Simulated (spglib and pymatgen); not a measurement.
This cell was written in a non-standard basis with a shifted origin.

```xyz
28
Lattice="-2.6474 9.4903 7.1431 3.3380 7.7353 1.0512 -0.1810 -2.9779 -11.7982" Properties=species:S:1:pos:R:3 pbc="T T T"
B      1.1335     5.8657    -8.2335
B      1.1391     4.9800    -1.7337
Re    -0.6609    11.5708     0.8381
Re    -0.1874    10.1680    -1.4120
Re    -0.5327     1.5552    -5.5091
Re     2.2769     9.1601    -1.8199
Re     0.2861     8.7652    -3.6623
Re     1.3638    11.2625    -3.3229
Re    -1.7386     9.0735     0.4987
Re    -0.0043     1.6858    -8.1471
Zr     0.0311     7.2013    -1.0124
Zr     1.0624     3.4554    -3.8199
Zr    -1.2880     4.1446    -1.4277
Zr     1.2103     7.3902    -6.1473
Zr     0.3353    14.2685     1.0398
Zr     1.4193    11.7727     2.8238
Zr     0.2226    -1.0342    -9.5906
Zr    -0.6394     7.0020     2.1755
Zr    -0.1088     4.3336    -6.5627
Zr     0.8517    13.4290     5.5781
Zr     1.1487     4.6279     0.8272
Zr     0.4457    16.3120     6.7986
Zr     2.3814     6.5121    -3.4045
Zr    -1.0454     9.8849     3.3961
Zr     2.2416     3.6444    -8.9549
Zr     1.3049     9.1958     1.0039
Zr    -0.7101     6.0676    -3.8638
Zr    -1.6130    11.5412     6.1503
```

Question: Find the space group, the conventional cell and the occupied Wyckoff positions.

Answer: Hexagonal, point group 6/mmm, Pearson symbol hP28; the primitive cell holds 28 atoms. Sites, in one of the equivalent choices of origin:

Space group P6₃/mmc (No. 194); a = b = 8.490 Å, c = 8.719 Å, α = β = 90.00°, γ = 120.00°

```json
[
 {"atom": "Zr", "site": "12k", "symmetry": ".m.", "x": "0.2016", "y": "0.4032", "z": "0.0537"},
 {"atom": "Zr", "site": "6h", "symmetry": "mm2", "x": "0.5389", "y": "0.0778", "z": "0.2500"},
 {"atom": "Re", "site": "6h", "symmetry": "mm2", "x": "0.2152", "y": "0.1076", "z": "0.2500"},
 {"atom": "Re", "site": "2a", "symmetry": "-3m.", "x": "0.0000", "y": "0.0000", "z": "0.0000"},
 {"atom": "B", "site": "2c", "symmetry": "-6m2", "x": "0.3333", "y": "0.6667", "z": "0.2500"}
]
```

Structure: Materials Project mp-1193442, relaxed with DFT. Worked out with spglib and pymatgen to 0.01 Å.
